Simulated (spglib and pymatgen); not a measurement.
Ba2Hg: a form to analyse

The cell below is in an arbitrary setting: basis, origin, orientation and order of atoms are not standard.

```
Ba2Hg
1.0
    4.22818     0.00000     0.00000
    0.00000     4.22818     0.00000
   -2.11409    -2.11409     7.68045
Ba Hg
2 1
Direct
  0.41749   0.09533   0.42250
  0.67397   0.35181   0.93546
  0.04573   0.72357   0.67898
```

Problem. Determine the space group and list the independent atoms.

Solution. Tetragonal, point group 4/mmm, Pearson symbol tI6; the primitive cell holds 3 atoms. Sites, in one of the equivalent choices of origin:

Space group I4/mmm (No. 139); a = b = 4.228 Å, c = 15.361 Å, α = β = γ = 90.00°

| atom | site | symmetry | x | y | z |
|---|---|---|---|---|---|
| Ba | 4e | 4mm | 0.0000 | 0.0000 | 0.3718 |
| Hg | 2a | 4/mmm | 0.0000 | 0.0000 | 0.0000 |

Structure: Materials Project mp-8094, relaxed with DFT. Analysis: spglib and pymatgen, 0.01 Å.
